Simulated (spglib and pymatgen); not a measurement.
Space group P-3m1 (No. 164); a = 4.7705 Å, b = 4.7705 Å, c = 7.8982 Å, α = 90.00°, β = 90.00°, γ = 120.00°

```json
[
 {"atom": "Ta", "site": "2d", "symmetry": "3m.", "x": "0.3333", "y": "0.6667", "z": "0.4231"},
 {"atom": "Fe", "site": "1b", "symmetry": "-3m.", "x": "0.0000", "y": "0.0000", "z": "0.5000"},
 {"atom": "Fe", "site": "1a", "symmetry": "-3m.", "x": "0.0000", "y": "0.0000", "z": "0.0000"},
 {"atom": "Fe", "site": "6i", "symmetry": ".m.", "x": "0.3390", "y": "0.1695", "z": "0.2520"},
 {"atom": "W", "site": "2d", "symmetry": "3m.", "x": "0.3333", "y": "0.6667", "z": "0.0470"}
]
```

**Question.** List all atoms of the conventional cell.

**Answer.** 12 atoms, in fractional coordinates:

```csv
atom,x,y,z
Ta,0.3333,0.6667,0.4231
Ta,0.6667,0.3333,0.5769
Fe,0.0000,0.0000,0.5000
Fe,0.0000,0.0000,0.0000
Fe,0.1695,0.3390,0.7480
Fe,0.1695,0.8305,0.7480
Fe,0.3390,0.1695,0.2520
Fe,0.6610,0.8305,0.7480
Fe,0.8305,0.1695,0.2520
Fe,0.8305,0.6610,0.2520
W,0.3333,0.6667,0.0470
W,0.6667,0.3333,0.9530
```

Coordinates from mp-1217935 of the Materials Project (computed, not measured). By spglib and pymatgen, symprec 0.01 Å.
